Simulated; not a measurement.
**Whose spectrum is this?**

Method: PBE, independent particles, without spin-orbit coupling, line width 0.15 eV (Gaussian); metals get a typed carrier damping. The response is along the first axis of the cell.

| E (eV) | absorbance (%) |
| --- | --- |
| 0.00 | 0.00 |
| 0.50 | 0.00 |
| 1.00 | 0.00 |
| 1.50 | 0.00 |
| 2.00 | 0.03 |
| 2.50 | 1.08 |
| 3.00 | 3.27 |
| 3.50 | 6.43 |
| 4.00 | 15.65 |
| 4.50 | 18.61 |
| 5.00 | 30.22 |
| 5.50 | 23.14 |
| 6.00 | 20.73 |
| 6.50 | 12.89 |
| 7.00 | 10.86 |
| 7.50 | 11.77 |
| 8.00 | 7.78 |
| 8.50 | 9.02 |
| 9.00 | 8.90 |
| 9.50 | 10.12 |
| 10.00 | 8.15 |
| 10.50 | 6.98 |
| 11.00 | 5.29 |
| 11.50 | 4.38 |
| 12.00 | 3.53 |

Problem. To which candidate does it belong?
A. Pb2SeS sheet (Pm)
B. WSeS sheet (P3m1)
C. Ga2SeS sheet (P3m1)
D. SnSeS sheet (P3m1)

Solution. C. Ga2SeS sheet (P3m1): least direct gap 1.99 eV, static polarisability 4.44 Å, strongest peak along the first axis at 5.04 eV. The others: SnSeS sheet (P3m1), least direct gap 1.38 eV, static polarisability 4.54 Å, strongest peak along the first axis at 4.71 eV; Pb2SeS sheet (Pm), least direct gap 1.45 eV, static polarisability 7.48 Å, strongest peak along the first axis at 2.60 eV; WSeS sheet (P3m1), least direct gap 1.70 eV, static polarisability 7.15 Å, strongest peak along the first axis at 4.04 eV.

Note: cells built here by substitution need not match a known phase.

Wall times in the study that this comes from, which may hold more runs than are used here (PBE, cutoff 420 eV), on shared hosts:

| run | formula | atoms | k-mesh | dense mesh | hardware | wall time |
| --- | --- | --- | --- | --- | --- | --- |
| cell relaxation | Ga2SeS | 4 | 8×8×1 | – | 4 threads of Intel Xeon Platinum 8559C (Emerald Rapids) | 11 s |
| SCF and bands | Ga2SeS | 4 | 8×8×1 | – | 4 threads of Intel Xeon Platinum 8559C (Emerald Rapids) | 9 s |
| SCF and optical response | Ga2SeS | 4 | 8×8×1 | 15×15×1 | 4 threads of Intel Xeon Platinum 8559C (Emerald Rapids) | 89 s |
| cell relaxation | SnSeS | 3 | 8×8×1 | – | 4 threads of AMD EPYC 9R45 (Zen 5) | 7.7 s |
| SCF and bands | SnSeS | 3 | 8×8×1 | – | 4 threads of AMD EPYC 9R45 (Zen 5) | 4.5 s |
| SCF and optical response | SnSeS | 3 | 8×8×1 | 15×15×1 | 4 threads of AMD EPYC 9R45 (Zen 5) | 20 s |
| cell relaxation | Pb2SeS | 4 | 6×6×1 | – | 4 threads of AMD EPYC 9R45 (Zen 5) | 12 s |
| SCF and bands | Pb2SeS | 4 | 6×6×1 | – | 4 threads of AMD EPYC 9R45 (Zen 5) | 6.4 s |
| SCF and optical response | Pb2SeS | 4 | 6×6×1 | 12×12×1 | 4 threads of AMD EPYC 9R45 (Zen 5) | 58 s |
| cell relaxation | WSeS | 3 | 9×9×1 | – | 4 threads of Intel Xeon Platinum 8375C at 2.90GHz (Ice Lake) | 12 s |
| SCF and bands | WSeS | 3 | 9×9×1 | – | 4 threads of Intel Xeon Platinum 8375C at 2.90GHz (Ice Lake) | 7.5 s |
| SCF and optical response | WSeS | 3 | 9×9×1 | 18×18×1 | 4 threads of Intel Xeon Platinum 8375C at 2.90GHz (Ice Lake) | 56 s |
